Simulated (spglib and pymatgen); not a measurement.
Cu₃Te₂ structure problem

The cell below is in an arbitrary setting: basis, origin, orientation and order of atoms are not standard.

```yaml
crystal:
  lattice:
    - [-3.45736, 2.18557, -4.33944]
    - [-1.91268, -3.55836, -0.26829]
    - [-0.77504, 4.79465, 3.03234]
  atoms:
    - { symbol: Cu, position: [0.35198, 0.18837, 0.22962] }
    - { symbol: Cu, position: [0.07330, 0.68837, 0.72962] }
    - { symbol: Cu, position: [0.07330, 0.68837, 0.22962] }
    - { symbol: Te, position: [0.80097, 0.18837, 0.22962] }
    - { symbol: Te, position: [0.36965, 0.18837, 0.72962] }
```

**Question.** Find the space group, the conventional cell and the occupied Wyckoff positions.

**Answer.** Tetragonal, point group 4mm, Pearson symbol tP5; the primitive cell holds 5 atoms. Sites, in one of the equivalent choices of origin:

Space group P4mm (No. 99); a = 4.0487 Å, b = 4.0487 Å, c = 5.9633 Å, α = 90.00°, β = 90.00°, γ = 90.00°

| atom | site | symmetry | x | y | z |
|---|---|---|---|---|---|
| Cu | 2c | 2mm. | 0.0000 | 0.5000 | 0.9935 |
| Cu | 1a | 4mm | 0.0000 | 0.0000 | 0.2721 |
| Te | 1a | 4mm | 0.0000 | 0.0000 | 0.7211 |
| Te | 1b | 4mm | 0.5000 | 0.5000 | 0.2898 |

Structure: Materials Project mp-1225676, relaxed with DFT. Analysis: spglib and pymatgen, 0.01 Å.
